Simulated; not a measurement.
Potential energy curve for OH, doublet.

Calculation: the program with FIC MRCISD+Q on CASSCF(7,5)/cc-pVTZ, frozen core.

Q: Relative to R = 0.97 Å, what are the energies at R = 0.78, 0.83, 0.92, 1.31 Å?

A: 139.1 kJ/mol at 0.78 Å, 66.2 kJ/mol at 0.83 Å, 6.8 kJ/mol at 0.92 Å, 134.6 kJ/mol at 1.31 Å.

The scan ran from 0.73 to 3.95 Å; beyond the distances shown one of the unrestricted levels run for this scan, shown here or not, changes its spin distribution in one step.
